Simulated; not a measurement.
Someone proposes this structure and relaxes it. [Ge(Me)4]+ (intended: bonds 4 C–Ge, 12 C–H), positions of C1 and Ge2 exchanged.

```xyz
17

C      0.0015     0.0025    -0.0004
Ge    -0.2218    -1.0678    -1.6592
C     -0.0675     1.9422    -0.4304
C     -1.4655    -0.4435     1.2630
C      1.7558    -0.4288     0.8263
H     -1.1831    -0.8685    -2.1237
H     -0.1690    -2.1311    -1.4380
H      0.5575    -0.8345    -2.3791
H      0.2943     2.5330     0.4060
H     -1.0855     2.2539    -0.6468
H      0.5471     2.1713    -1.2962
H     -2.4313    -0.2105     0.8239
H     -1.4549    -1.5003     1.5104
H     -1.3707     0.1207     2.1854
H      1.8284    -1.4908     1.0497
H      2.5722    -0.1697     0.1561
H      1.8924     0.1216     1.7529
```
Charge +1, spin multiplicity 2.

**Question.** What does the optimisation end at, by PBE0/def2-TZVP, unrestricted?

**Answer.** After 15 energy evaluations the energy has fallen by 16.48 eV and it rearranges. Against the start: Newly counted as bonds: C1–C3 (1.99 → 1.49 Å), C1–C4 (1.99 → 1.49 Å), C1–C5 (1.99 → 1.49 Å). The end point (C3v): minimum.

Final geometry:
```xyz
17

C      0.0429     0.1838     0.2878
Ge    -0.2438    -1.0451    -1.6362
C     -0.0471     1.5640    -0.2743
C     -1.1238    -0.3056     1.0804
C      1.3951    -0.2967     0.6996
H     -1.6223    -0.5555    -2.0654
H     -0.1578    -2.4572    -1.0682
H      0.9484    -0.5533    -2.4491
H      0.0800     2.2582     0.5733
H     -1.0208     1.7904    -0.7112
H      0.7511     1.7960    -0.9810
H     -2.0866    -0.0612     0.6290
H     -1.0718    -1.3700     1.3144
H     -1.0927     0.2247     2.0469
H      1.4223    -1.3613     0.9364
H      2.1798    -0.0451    -0.0156
H      1.6470     0.2336     1.6332
```

Another start of this set ends 0.66 eV lower at this level (C3H9Ge + CH3, closest contact Ge···C 2.36 Å; C3v). At the end point <S²> = 0.75. Bonds are judged by distance (1.2 times the sum of covalent radii, 1.32 for bridging hydrogen, 1.5 where pieces are held stiffly; atoms across a flat four-ring of two O, N, S or halogen bridges, and doubly bridged s-block atoms, are not joined).
